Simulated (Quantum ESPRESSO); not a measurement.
## Quantum ESPRESSO run on CaGaBO₄ (P1, 28 atoms in the cell): self-consistent single point

Computed with LDA (PZ), GBRV 1.5 ultrasoft (LDA) pseudopotentials (plane waves; Quantum ESPRESSO).

Input:

```fortran
&CONTROL
    calculation = 'scf',
    prefix = 'run',
    outdir = './tmp/',
    pseudo_dir = './',
    tprnfor = .true.,
    tstress = .true.,
/
&SYSTEM
    ibrav = 0,
    nat = 28,
    ntyp = 4,
    ecutwfc = 50,
    ecutrho = 250,
    occupations = 'smearing',
    smearing = 'cold',
    degauss = 0.0073499,
/
&ELECTRONS
    conv_thr = 1.0d-9,
/
ATOMIC_SPECIES
B     10.8100  b_lda_v1.4.uspp.F.UPF
Ca    40.0780  ca_lda_v1.uspp.F.UPF
Ga    69.7230  ga_lda_v1.4.uspp.F.UPF
O     15.9990  o_lda_v1.2.uspp.F.UPF
ATOMIC_POSITIONS {angstrom}
B     1.8923963630   -1.4998675185    3.7588506984
B     6.3749259860    1.5120525060    3.7409944248
B     1.8976215830    1.4623454935    0.8039235384
B     6.4116767000   -1.4777798110    0.8239286376
Ca    2.9738219940   -1.3421589660    0.6449046048
Ca    5.3730356680    1.3672252260    0.6303825144
Ca    2.9308590740    1.3597053480    3.5009974656
Ca    5.3268256470   -1.3754800715    3.5203077000
Ga    4.0069889860    4.5855937530    5.0000252112
Ga    4.2264979900   -4.5845106430    5.0090000616
Ga    4.0476503210   -4.5446135125    2.0990756160
Ga    4.2432021060    4.5745460310    2.0846002392
O     3.8505268230    3.6572060165    3.5158932648
O     4.4590036920   -3.6341899290    3.5447622696
O     3.8496766880   -3.6788450070    0.5901854616
O     4.4300617790    3.6654376525    0.5859695592
O     3.1055804780   -0.9021996840    3.9964360680
O     5.1843927850    0.8982463325    3.9527763696
O     3.0914640900    0.9166205200    1.0618701984
O     5.2098387770   -0.9268559095    1.0541507760
O     1.4315651350   -2.0704962855    4.9505263128
O     6.8097679650    2.0305140535    4.9287402576
O     1.4526111600    2.0796640380    2.0208595320
O     6.8728231000   -2.0666512450    2.0190727368
O     1.6363647300   -1.9291272210    2.5300085760
O     6.7052677120    1.9354556780    2.5276145040
O     1.6013474620    1.9150003720    5.4484991280
O     6.7202093530   -1.9268294805    5.4424730736
K_POINTS {automatic}
3 3 3  0 0 0
CELL_PARAMETERS {angstrom}
   4.1470000000    -7.7365000000     0.0000000000
   4.1470000000     7.7365000000     0.0000000000
   0.0000000000     0.0000000000     5.8392000000
```

The program printed (abridged):

```
     G-vector sticks info
     --------------------
     sticks:   dense  smooth     PW     G-vecs:    dense   smooth      PW
     Sum        4555    3659   1005               168725   120751   17333

     bravais-lattice index     =            0
     lattice parameter (alat)  =      16.5878  a.u.
     unit-cell volume          =    2528.4741 (a.u.)^3
     number of atoms/cell      =           28
     number of atomic types    =            4
     number of electrons       =       224.00
     number of Kohn-Sham states=          134
     kinetic-energy cutoff     =      50.0000  Ry
     charge density cutoff     =     250.0000  Ry
     scf convergence threshold =      1.0E-09
     mixing beta               =       0.7000
     number of iterations used =            8  plain     mixing
     Exchange-correlation= SLA  PZ   NOGX NOGC
                           (   1   1   0   0   0   0   0)

     crystal axes: (cart. coord. in units of alat)
               a(1) = (   0.472438  -0.881364   0.000000 )
               a(2) = (   0.472438   0.881364   0.000000 )
               a(3) = (   0.000000   0.000000   0.665218 )

     reciprocal axes: (cart. coord. in units 2 pi/alat)
               b(1) = (  1.058340 -0.567303  0.000000 )
               b(2) = (  1.058340  0.567303 -0.000000 )
               b(3) = ( -0.000000  0.000000  1.503266 )

     ./b_lda_v1.4.uspp.F.UPF
     Pseudo is Ultrasoft + core correction, Zval =  3.0
     Using radial grid of  781 points,  4 beta functions with:
     Q(r) pseudized with  8 coefficients,  rinner =    1.100   1.100   1.100

     ./ca_lda_v1.uspp.F.UPF
     Pseudo is Ultrasoft + core correction, Zval = 10.0
     Using radial grid of  845 points,  6 beta functions with:
     Q(r) pseudized with  8 coefficients,  rinner =    1.500   1.500   1.500
                                                       1.500   1.500

     ./ga_lda_v1.4.uspp.F.UPF
   [... lines left out ...]
        k(    2) = (   0.0000000   0.0000000   0.5010887), wk =   0.1481481
        k(    3) = (   0.3527800   0.1891008   0.0000000), wk =   0.1481481
        k(    4) = (   0.3527800   0.1891008   0.5010887), wk =   0.1481481
        k(    5) = (   0.7055600   0.0000000   0.0000000), wk =   0.1481481
        k(    6) = (   0.7055600   0.0000000   0.5010887), wk =   0.1481481
        k(    7) = (  -0.0000000  -0.3782017   0.0000000), wk =   0.1481481
        k(    8) = (  -0.0000000  -0.3782017   0.5010887), wk =   0.1481481
        k(    9) = (  -0.3527800   0.1891008   0.0000000), wk =   0.1481481
        k(   10) = (  -0.3527800  -0.1891008   0.5010887), wk =   0.1481481
        k(   11) = (  -0.3527800   0.1891008  -0.5010887), wk =   0.1481481
        k(   12) = (   0.3527800  -0.1891008  -0.5010887), wk =   0.1481481
        k(   13) = (  -0.7055600   0.0000000   0.5010887), wk =   0.1481481
        k(   14) = (   0.0000000   0.3782017   0.5010887), wk =   0.1481481

     Dense  grid:   168725 G-vectors     FFT dimensions: (  90,  90,  60)

     Smooth grid:   120751 G-vectors     FFT dimensions: (  75,  75,  50)

     Initial potential from superposition of free atoms

     starting charge     219.9801, renormalised to     224.0000
     Self-consistent Calculation

     iteration #  1     ecut=    50.00 Ry     beta= 0.70
     Davidson diagonalization with overlap
     ethr =  1.00E-02,  avg # of iterations =  3.0

     total energy              =   -2500.67389643 Ry
     estimated scf accuracy    <       7.52787650 Ry

     iteration #  2     ecut=    50.00 Ry     beta= 0.70
     Davidson diagonalization with overlap
     ethr =  3.36E-03,  avg # of iterations =  4.9

     total energy              =   -2502.47918355 Ry
     estimated scf accuracy    <       9.43871636 Ry

     iteration #  3     ecut=    50.00 Ry     beta= 0.70
     Davidson diagonalization with overlap
     ethr =  3.36E-03,  avg # of iterations =  2.0

     total energy              =   -2504.27362052 Ry
     estimated scf accuracy    <       0.21533999 Ry

   [... 8 blocks of this kind left out ...]

     iteration # 12     ecut=    50.00 Ry     beta= 0.70
     Davidson diagonalization with overlap
     ethr =  2.19E-11,  avg # of iterations =  2.9

     total energy              =   -2504.33648420 Ry
     estimated scf accuracy    <       0.00000002 Ry

     iteration # 13     ecut=    50.00 Ry     beta= 0.70
     Davidson diagonalization with overlap
     ethr =  1.07E-11,  avg # of iterations =  2.0
     End of self-consistent calculation

          k = 0.0000 0.0000 0.0000 ( 15153 PWs)   bands (ev):

   -87.4323 -87.4299 -87.3955 -87.3643 -87.3627 -87.3294 -87.2561 -87.2523
   -87.2185 -87.2165 -87.2027 -87.1767 -32.9813 -32.9224 -32.8776 -32.7702
   -15.0236 -14.8529 -14.6766 -14.6439 -14.5262 -14.5038 -14.4908 -14.4517
   -14.3860 -14.3379 -14.3065 -14.2690 -14.1847 -13.8875 -13.6430 -13.5870
   -13.2747 -13.0852 -12.9010 -12.7581 -12.7201 -12.7082 -12.5928 -12.4792
   -12.0449 -11.9170 -11.7532 -11.6611  -8.6822  -8.5108  -8.4549  -8.4142
    -8.3646  -8.3137  -8.2864  -8.2494  -8.2437  -8.2240  -8.2054  -8.1939
    -8.1427  -8.0949  -8.0848  -8.0394  -7.9227  -7.7783  -7.5672  -7.4030
    -2.4790  -2.3555  -2.1232  -1.9773  -1.3147  -1.1983  -0.5484  -0.4774
    -0.3634  -0.1539  -0.1043   0.0406   0.1126   0.1855   0.1896   0.4704
     0.5437   0.6748   0.7773   1.1702   1.4858   1.7229   2.1427   2.1502
     2.2478   2.2903   2.3687   2.5202   2.6349   2.7507   2.7682   2.8559
     2.9079   3.0122   3.1216   3.1564   3.2809   3.2974   3.3426   3.4066
     3.4997   3.5892   3.6693   3.6940   3.7551   3.9547   4.1013   4.1544
     7.5659   9.3732   9.5445   9.9851  10.1034  10.2544  10.5787  10.6456
    10.7203  10.9685  11.0173  11.1990  11.3319  11.4339  11.5142  11.6772
    11.8390  11.9874  12.1822  12.2820  12.4347  12.5427

          k = 0.0000 0.0000 0.5011 ( 15077 PWs)   bands (ev):

   -87.4323 -87.4299 -87.3954 -87.3643 -87.3627 -87.3294 -87.2560 -87.2522
   -87.2183 -87.2167 -87.2027 -87.1767 -32.9811 -32.9219 -32.8782 -32.7702
   -15.0646 -14.9564 -14.8837 -14.8124 -14.5437 -14.4677 -14.4324 -14.3974
   -14.3694 -14.3246 -14.2629 -14.2101 -13.7908 -13.7106 -13.5855 -13.5754
   -13.2055 -13.0206 -13.0117 -12.8776 -12.8262 -12.7356 -12.6373 -12.5622
   -12.0403 -11.9003 -11.7725 -11.6790  -8.6787  -8.5331  -8.5030  -8.4087
    -8.3663  -8.3534  -8.3237  -8.2715  -8.2533  -8.2426  -8.2181  -8.1850
    -8.1595  -8.1240  -8.0975  -8.0789  -7.8144  -7.6626  -7.6204  -7.4719
    -2.1107  -2.0241  -1.9637  -1.8569  -1.1626  -1.0139  -0.8422  -0.6799
   [... lines left out ...]
     the Fermi energy is     5.5759 ev
!    total energy              =   -2504.33648429 Ry
   [... lines left out ...]

     convergence has been achieved in  13 iterations

     Forces acting on atoms (cartesian axes, Ry/au):

     atom    1 type  1   force =     0.10212981   -0.07685300    0.09340733
     atom    2 type  1   force =    -0.09424833    0.05474370    0.05838986
     atom    3 type  1   force =     0.06114866    0.11656221    0.12554952
     atom    4 type  1   force =    -0.06103654   -0.11145199    0.07657204
     atom    5 type  2   force =     0.01587329   -0.01987526   -0.00982228
     atom    6 type  2   force =    -0.03849370    0.01332448    0.00474952
   [... 17 lines left out ...]
     atom   24 type  4   force =     0.06898564    0.02425290   -0.02469659
     atom   25 type  4   force =    -0.08030932   -0.03035559   -0.09395665
     atom   26 type  4   force =     0.07147703    0.03208491   -0.09454625
     atom   27 type  4   force =    -0.08478443    0.03063235   -0.12096805
     atom   28 type  4   force =     0.05491951   -0.01023166   -0.08087008

     Total force =     0.520827     Total SCF correction =     0.000088

          total   stress  (Ry/bohr**3)                   (kbar)     P=        3.19
  -0.00013854  -0.00004086   0.00001498          -20.38       -6.01        2.20
  -0.00004086  -0.00011037  -0.00000197           -6.01      -16.24       -0.29
   0.00001498  -0.00000197   0.00031392            2.20       -0.29       46.18

   JOB DONE.
```

The run converged in 13 iterations.

The starting cell comes from a database of published, mostly measured structures (it also holds non-ambient and calculated ones), without a prior relaxation at this level. Its atoms were displaced at random from the sites of space group no. 37. Forces in this geometry exceed 1 eV/Å.

Cost on one core of a shared machine: roughly 10 min.
